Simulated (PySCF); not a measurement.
Gas-phase reaction: WCl₆ + 3 H₂ + 3 O → WO₃ + 6 HCl

Energies from PySCF, thermal terms from the rigid-rotor harmonic-oscillator model, ideal gas at 1 bar. † marks an energy on the PBE0/def2-TZVP geometry and frequencies; other levels use their own. CCSD(T) freezes the core. Open shells (unrestricted): O (multiplicity 3); the rest are closed-shell singlets. Spin-orbit splitting is ignored; it lowers the true energy and changes the entropy of O. W: scalar-relativistic def2 core potential, no spin-orbit coupling. CCSD(T) isn't extrapolated to the basis-set limit. Warning, large T1 diagnostic: WCl₆, WO₃ (CCSD(T)/def2-SVP†).

PBE/def2-SVP gives ΔH°(298 K) = -1158 kJ.

### Question
What do CCSD(T)/def2-SVP†, PBE0/def2-SVP†, LDA/def2-TZVP† give?

### Answer
CCSD(T)/def2-SVP†: -1043 kJ; PBE0/def2-SVP†: -1053 kJ; LDA/def2-TZVP†: -1335 kJ. For scale, ΔH°(298 K) is -1158 kJ at this level, -1085 kJ at ωB97M-V/def2-TZVP†, and runs from -1578 to -510 kJ over the 17 levels computed († marks an energy on the PBE0/def2-TZVP geometry).
